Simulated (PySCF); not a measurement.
Gas-phase reaction: CH3Cl + 2 C2H2 (acetylene) ⇌ CHCl + C4H6 (butadiene)

Method: PySCF energies plus ideal-gas RRHO corrections (1 bar). Table values come from the NASA 1993 polynomials. † marks an energy on the PBE0/def2-TZVP geometry and frequencies; other levels use their own. CCSD(T) freezes the core. 6-31G* has spherical d functions here. All species are closed-shell singlets. B3LYP is the form with VWN-RPA correlation. CCSD(T) isn't extrapolated to the basis-set limit; its ΔH°(298 K) is 40.4 kJ in def2-SVP and 50.8 kJ in def2-TZVPP. The harmonic model lacks anharmonicity and excited electronic states, which grow with temperature; levels with a mode under 35 cm⁻¹ are left out. Internal rotation in C4H6 (butadiene) is treated as a harmonic vibration of one conformer, which makes the entropy rough. The table's entry may be an old estimate for CHCl (not checked at source). Warning, large T1 diagnostic: CHCl (CCSD(T)/def2-SVP†, CCSD(T)/def2-TZVPP†).

log10 K (1 bar standard state):

```json
[
 {"T (K)": "600", "table": "-10.3", "B3LYP/6-31G*": "-9.1", "B3LYP/def2-TZVP†": "-10.6", "CCSD(T)/def2-SVP†": "-10.1", "CCSD(T)/def2-TZVPP†": "-11.0"},
 {"T (K)": "800", "table": "-9.4", "B3LYP/6-31G*": "-8.6", "B3LYP/def2-TZVP†": "-9.7", "CCSD(T)/def2-SVP†": "-9.3", "CCSD(T)/def2-TZVPP†": "-9.9"},
 {"T (K)": "1000", "table": "-8.8", "B3LYP/6-31G*": "-8.3", "B3LYP/def2-TZVP†": "-9.1", "CCSD(T)/def2-SVP†": "-8.8", "CCSD(T)/def2-TZVPP†": "-9.3"},
 {"T (K)": "1200", "table": "-8.4", "B3LYP/6-31G*": "-8.1", "B3LYP/def2-TZVP†": "-8.7", "CCSD(T)/def2-SVP†": "-8.4", "CCSD(T)/def2-TZVPP†": "-8.9"},
 {"T (K)": "2500", "table": "-7.2", "B3LYP/6-31G*": "-7.4", "B3LYP/def2-TZVP†": "-7.6", "CCSD(T)/def2-SVP†": "-7.5", "CCSD(T)/def2-TZVPP†": "-7.7"}
]
```
Ten kJ in ΔG° is worth 0.87 decades in K at 600 K and 0.21 at 2500 K.
